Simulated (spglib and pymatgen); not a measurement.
Space group Pnma (No. 62); a = 12.281 Å, b = 7.571 Å, c = 10.036 Å, α = β = γ = 90.00°

```csv
atom,site,symmetry,x,y,z
Cs,4c,.m.,0.1811,0.2500,0.1711
Ga,4c,.m.,0.0709,0.2500,0.6924
Br,4c,.m.,0.0942,0.7500,0.4215
Br,8d,1,0.0827,0.0018,0.8318
Br,4c,.m.,0.2212,0.2500,0.5500
```

Question: Expand the sites to the full conventional cell.

Answer: 24 atoms, in fractional coordinates:

```tsv
atom	x	y	z
Cs	0.1811	0.2500	0.1711
Cs	0.3189	0.7500	0.6711
Cs	0.6811	0.2500	0.3289
Cs	0.8189	0.7500	0.8289
Ga	0.0709	0.2500	0.6924
Ga	0.4291	0.7500	0.1924
Ga	0.5709	0.2500	0.8076
Ga	0.9291	0.7500	0.3076
Br	0.0942	0.7500	0.4215
Br	0.4058	0.2500	0.9215
Br	0.5942	0.7500	0.0785
Br	0.9058	0.2500	0.5785
Br	0.0827	0.0018	0.8318
Br	0.0827	0.4982	0.8318
Br	0.4173	0.5018	0.3318
Br	0.4173	0.9982	0.3318
Br	0.5827	0.0018	0.6682
Br	0.5827	0.4982	0.6682
Br	0.9173	0.5018	0.1682
Br	0.9173	0.9982	0.1682
Br	0.2212	0.2500	0.5500
Br	0.2788	0.7500	0.0500
Br	0.7212	0.2500	0.9500
Br	0.7788	0.7500	0.4500
```

The structure is the DFT-relaxed one (GGA, GGA+U or r2SCAN) of Materials Project entry mp-672251. Worked out with spglib and pymatgen to 0.01 Å.
